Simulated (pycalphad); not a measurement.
Source of the numbers: pycalphad with the COST 507 light-alloy database (1999); pressure 1 atm. These are 1990s assessments: newer ones move some temperatures and phases. Kinetics are ignored, which matters at the lower temperatures.

**Question.** How does the equilibrium phase assembly of Zn-14.2Cu (wt.%) change on cooling from 850 K to 300 K?

**Answer.** 
```tsv
T (K)	phases above	phases below
743.3	HCP_A3 + LIQUID	HCP_A3
418.0	HCP_A3	HCP_A3 + HCP_ZN
```
Changes were sought between steps of 25 K, so a narrower field can be missed. At the top of the range, 850 K, the alloy is not yet fully liquid: it holds LIQUID + HCP_A3.

HCP_A3 is hcp; HCP_ZN is hcp (Zn). In Cu-Zn the hcp model also describes the ε phase near CuZn₄.
